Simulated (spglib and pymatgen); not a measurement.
## ZrSnTe in P4/nmm

Space group P4/nmm, origin choice 1 (No. 129); a = 4.097 Å, b = 4.097 Å, c = 8.786 Å, α = 90.00°, β = 90.00°, γ = 90.00°

| atom | site | symmetry | x | y | z |
|---|---|---|---|---|---|
| Zr | 2c | 4mm | 0.5000 | 0.0000 | 0.2636 |
| Sn | 2a | -4m2 | 0.0000 | 0.0000 | 0.0000 |
| Te | 2c | 4mm | 0.0000 | 0.5000 | 0.3806 |

In a 2×2×2 supercell of the conventional cell, repeated periodically, the Sn atom at (0.0000, 0.0000, 0.0000) of the first cell is replaced by Sc; no atom relaxes.

Which space group has the crystal after this change?

Tetragonal, point group -42m (order 8, from 16), Pearson symbol tP48. Geometry alone; nothing is said of energy. Sites in one of the equivalent settings:

Space group P-4m2 (No. 115); a = b = 8.1942 Å, c = 17.5717 Å, α = β = γ = 90.00°

```csv
atom,site,symmetry,x,y,z
Zr,4j,.m.,0.2500,0.0000,0.1318
Zr,4j,.m.,0.0000,0.2500,0.3682
Zr,4k,.m.,0.2500,0.5000,0.1318
Zr,4k,.m.,0.5000,0.2500,0.3682
Sc,1a,-4m2,0.0000,0.0000,0.0000
Sn,1d,-4m2,0.0000,0.0000,0.5000
Sn,2g,2mm.,0.0000,0.5000,0.0000
Sn,2g,2mm.,0.0000,0.5000,0.5000
Sn,1b,-4m2,0.5000,0.5000,0.0000
Sn,1c,-4m2,0.5000,0.5000,0.5000
Sn,4h,..2,0.2500,0.2500,0.0000
Sn,4i,..2,0.2500,0.2500,0.5000
Te,4j,.m.,0.2500,0.0000,0.3097
Te,4j,.m.,0.0000,0.2500,0.1903
Te,4k,.m.,0.2500,0.5000,0.3097
Te,4k,.m.,0.5000,0.2500,0.1903
```

Structure: Materials Project mp-9289, relaxed with DFT. Worked out with spglib and pymatgen to 0.01 Å.
